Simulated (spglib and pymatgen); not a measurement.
Space group R-3m, hexagonal axes (No. 166); a = 4.8623 Å, b = 4.8623 Å, c = 26.2227 Å, α = 90.00°, β = 90.00°, γ = 120.00°

```
atom  site  symmetry       x       y       z
----  ----  --------  ------  ------  ------
Ta      6c        3m  0.0000  0.0000  0.1664
Ta      6c        3m  0.0000  0.0000  0.3453
Ta      6c        3m  0.0000  0.0000  0.4494
Fe      3a       -3m  0.0000  0.0000  0.0000
Fe     18h        .m  0.3298  0.1649  0.0750
```

**Question.** Which reflections appear in the electron diffraction pattern down [011]?

**Answer.** one of each Friedel pair, out to 0.72 1/Å (kinematic intensities, thin crystal, no double diffraction; above 0.5 % of the strongest):

```csv
hkl,g (1/Å),d (Å),I (%)
0 1 -1,0.241,4.158,5.0
0 2 -2,0.481,2.079,19
3 -1 1,0.629,1.589,2.2
300,0.712,1.404,100
3 -3 3,0.722,1.386,3.2
0 3 -3,0.722,1.386,1.7
```

The structure is the DFT-relaxed one (GGA, GGA+U or r2SCAN) of Materials Project entry mp-1104956. Analysis: spglib and pymatgen, 0.01 Å.
